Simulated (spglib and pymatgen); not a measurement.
Simulated powder pattern, Cu Kα1, λ = 1.54056 Å (kinematic, ideal powder, no thermal factors, no anomalous dispersion; the 14 strongest lines at most, above 1 %, up to 2θ = 90°):

| 2θ (°) | I/Imax (%) |
|---|---|
| 30.12 | 22 |
| 36.85 | 48 |
| 36.94 | 100 |
| 37.36 | 17 |
| 37.82 | 28 |
| 41.02 | 15 |
| 41.04 | 89 |
| 41.28 | 43 |
| 44.98 | 15 |
| 45.44 | 16 |
| 56.52 | 14 |
| 71.97 | 16 |
| 72.13 | 16 |
| 72.41 | 16 |

Which structure gives this pattern?
A. Tm2(Ga3Rh)3, Cmcm (No. 63), a = 12.8775 Å, b = 7.4712 Å, c = 9.4317 Å, α = β = γ = 90.00°
B. Ce3(GaRh)2, Pbcm (No. 57), a = 5.5810 Å, b = 8.1685 Å, c = 13.3704 Å, α = β = γ = 90.00°
C. Er2(Ga3Rh)3, Cmcm (No. 63), a = 12.8924 Å, b = 7.4824 Å, c = 9.4468 Å, α = β = γ = 90.00°
D. Ce2(Ga3Rh)3, Cmcm (No. 63), a = 13.1105 Å, b = 7.6261 Å, c = 9.5070 Å, α = β = γ = 90.00°

D, Ce2(Ga3Rh)3, Cmcm (No. 63), a = 13.1105 Å, b = 7.6261 Å, c = 9.5070 Å, α = β = γ = 90.00°

Other candidates: Er2(Ga3Rh)3, DFT-relaxed, Materials Project mp-1213067; Tm2(Ga3Rh)3, DFT-relaxed, Materials Project mp-1208059; Ce3(GaRh)2, DFT-relaxed, Materials Project mp-1213977.

Coordinates from mp-1213907 of the Materials Project (computed, not measured). Analysis: spglib and pymatgen, 0.01 Å.
